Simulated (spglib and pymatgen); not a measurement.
# HfZn3: a form to analyse

The cell below is in an arbitrary setting: basis, origin, orientation and order of atoms are not standard.

```
HfZn3
1.0
   -7.71484    -0.37627    -6.32874
   -0.41673    -4.25133     0.76076
    1.63157    -3.49724     6.09682
Hf Zn
2 6
Direct
  0.31726   0.23341   0.37322
  0.65059   0.73341   0.37322
  0.82501   0.23341   0.37322
  0.14283   0.25669   0.84994
  0.14283   0.73341   0.37322
  0.82501   0.71014   0.89649
  0.66611   0.21014   0.89649
  0.30174   0.75669   0.84994
```

### Question
Find the space group, the conventional cell and the occupied Wyckoff positions.

### Answer
Hexagonal, point group 6/mmm, Pearson symbol hP8; the primitive cell holds 8 atoms. Sites, in one of the equivalent choices of origin:

Space group P6₃/mmc (No. 194); a = b = 5.7652 Å, c = 4.3389 Å, α = β = 90.00°, γ = 120.00°

```tsv
atom	site	symmetry	x	y	z
Hf	2d	-6m2	0.6667	0.3333	0.2500
Zn	6h	mm2	0.1589	0.3178	0.2500
```

Coordinates from mp-866108 of the Materials Project (computed, not measured). Worked out with spglib and pymatgen to 0.01 Å.
